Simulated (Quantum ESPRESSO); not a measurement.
## Habitual settings against a tight run: BaCd2As2 (P1, 5 atoms in the cell)

Self-consistent single point.

```
Ba(CdAs)2
1.0
    4.56045     0.00000     0.00000
   -2.28023     3.94947     0.00000
    0.00000     0.00000     7.75629
Ba Cd As
1 2 2
Direct
  0.00774   0.00846   0.00024
  0.66080   0.32783   0.37094
  0.33216   0.66753   0.62320
  0.66351   0.33277   0.73950
  0.33580   0.66341   0.26613
```

Computed with LDA (PZ), GBRV 1.5 ultrasoft (LDA) pseudopotentials (plane waves; Quantum ESPRESSO 7.5).

Base settings: ecutwfc = 40 Ry; ecutrho = 200 Ry; occupations = smearing; smearing = marzari-vanderbilt; degauss = 0.0147 Ry; potentials = {Ba: ba_lda_v1.uspp.F.UPF, Cd: cd_lda_v1.uspp.F.UPF, As: as_lda_v1.uspp.F.UPF}; K_POINTS = automatic 5 5 3 0 0 0; conv_thr = 1e-10 Ry; mixing_beta = 0.3.

Tight run (finer mesh or higher cutoff; not a proven limit): ecutwfc: 40 Ry → 56 Ry; ecutrho: 200 Ry → 280 Ry; conv_thr: 1e-10 Ry → 7.3e-11 Ry; K_POINTS: automatic 5 5 3 0 0 0 → automatic 7 7 5 0 0 0. It gave Fermi level (on the code's own zero) 7.56 eV; pressure -4.23 GPa; largest force (vector length) 0.232 eV/Å.

Quick runs, as changes from the base:
- A: the base itself
- B: ecutwfc: 40 Ry → 24 Ry; ecutrho: 200 Ry → 120 Ry; K_POINTS: automatic 5 5 3 0 0 0 → automatic 6 6 6 0 0 0
- C: ecutwfc: 40 Ry → 20 Ry; ecutrho: 200 Ry → 100 Ry; smearing: marzari-vanderbilt → gaussian; degauss: 0.0147 Ry → 0.0099958 Ry; K_POINTS: automatic 5 5 3 0 0 0 → automatic 4 4 4 0 0 0
- D: ecutwfc: 40 Ry → 32 Ry; ecutrho: 200 Ry → 160 Ry; conv_thr: 1e-10 Ry → 7.3e-05 Ry; K_POINTS: automatic 5 5 3 0 0 0 → automatic 2 2 2 0 0 0
- E: ecutwfc: 40 Ry → 45 Ry; ecutrho: 200 Ry → 360 Ry; smearing: marzari-vanderbilt → fermi-dirac; degauss: 0.0147 Ry → 0.036749 Ry; pseudopotentials: {Ba: ba_lda_v1.uspp.F.UPF, Cd: cd_lda_v1.uspp.F.UPF, As: as_lda_v1.uspp.F.UPF} → {Ba: Ba.pbe-spn-kjpaw_psl.1.0.0.UPF, Cd: Cd.pbe-dn-rrkjus_psl.0.3.1.UPF, As: As.pbe-n-rrkjus_psl.0.2.UPF}; K_POINTS: automatic 5 5 3 0 0 0 → automatic 4 4 4 1 1 1; input_dft: default → pbesol [PBEsol]

Energies are extrapolated to zero smearing width, which holds to low order in the width alone (under cold and Methfessel-Paxton smearing the free energy itself is taken).

Dashes: time of C, D, under 30 s; pressure of D, not trusted under this conv_thr with d or f elements; energy of E, another energy zero.

† marks runs with another functional, U, potentials or spin treatment: their distance from the tight run is not a convergence error alone.

The count of work is k-points × plane waves × bands × iterations; it is no time. Core times come from one kind of shared machine and are given to one figure; runs under 30 s give none.

The starting cell comes from a database of computed structures (which also holds hypothetical and non-ambient phases and stackings), without a prior relaxation at this level. Its atoms were displaced at random from the sites of space group no. 164. In the base run, with a pressure of about -4 GPa the cell is away from its equilibrium volume at this level. The run gives no clean gap (levels at the Fermi energy touch, overlap or are partly filled at this smearing), which alone does not show that the compound is a metal.

| run | energy less tight (meV/atom) | pressure less tight (GPa) | largest miss in a force vector (eV/Å) | count of work / tight | core time / tight (rough) |
|---|---|---|---|---|---|
| A | 24.0 | 0.40 | 0.020 | 0.19 | 0.2 |
| B | 119.6 | -4.44 | 0.011 | 0.22 | 0.2 |
| C | 896.8 | -32.49 | 0.053 | 0.058 | – |
| D | 324.1 | – | 0.806 | 0.016 | – |
| E† | – | 2.45 | 0.048 | 1.0 | 0.6 |

Among the runs at the tight run's level, the energy misses run from 24.0 to 896.8 meV/atom.

Left out of this page: 1 run of the series outside the window shown, repeating another row's setting, or not comparable.
